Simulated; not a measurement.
Eu, multiplicity 8 (core potentials on Eu); B3LYP/def2-SVP.

The input:
Input for the program:
```yaml
crystal:
  periodic: [false, false, false]
  atoms:
    - {symbol: Eu, position_ang: [0.00000000, 0.00000000, 0.00000000]}
basis:
  gaussian:
    orbitals: def2-SVP
hamiltonian:
  xc: b3lyp
magnetization: {spin_polarized: true, initial_magnetization: 7}
```

The log (banner, timings and long lists left out):

```
Functional definition: B3LYP
basis functions trapped inside cores are left out: 1
566 factors; integrals over basis functions are off by at most 1.2e-4 eV
mean field evaluation 1: about -19331.4963 eV, gradient 3.1e1 eV
mean field evaluation 2: about -19329.7800 eV, gradient 5.1e1 eV
mean field evaluation 4: about -19332.4827 eV, gradient 3.2e-2 eV
mean field evaluation 8: about -19332.4858 eV, gradient 4.0e-3 eV
mean field -19332.48583869 eV, -710.4557505423 hartree, gradient 1.9e-5 eV, S^2 15.757637; 0 other end points of the search recorded, 0 dependent functions left out
reference -19332.48598044 eV, -710.4557557514 hartree; 21, 14 occupied and 56, 63 virtual orbitals, 566 factors
Total energy: -19332.48598044 eV, -710.4557557514 hartree
```
